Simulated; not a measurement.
System: Si2H5, charge -1, multiplicity 1. It need not be the lowest isomer of its formula. Whether it binds its extra electron was not tested at this geometry. 
Coordinates optimised at B3LYP-D3(BJ)/def2-TZVP:
SMILES: [SiH2-][SiH3]
```xyz
7

Si    -0.0025     0.2060     1.2648
Si     0.0003    -0.0717    -1.0945
H     -1.1137    -0.8368     1.4581
H      1.1454    -0.7965     1.4561
H      0.0239    -1.4314    -1.7538
H     -1.1840     0.5713    -1.7716
H      1.1597     0.6131    -1.7737
```
Charge -1, spin multiplicity 1.

Basis-set convergence of Hartree-Fock and CCSD(T) correlation energies (hartree) with the program. Valence correlation only, unless marked. Spin-orbit coupling is left out. No relativistic terms. This anion needs diffuse functions, which these sets lack.

| basis | functions | E(HF) | E(corr, CCSD(T)) |
|---|---|---|---|
| cc-pV(D+d)Z | 71 | -580.75158 | -0.28001 |
| cc-pV(T+d)Z | 148 | ___ | ___ |

Problem. What belongs in the gaps?

Solution. 
- cc-pV(T+d)Z, E(HF): -580.77570
- cc-pV(T+d)Z, E(corr, CCSD(T)): -0.33693
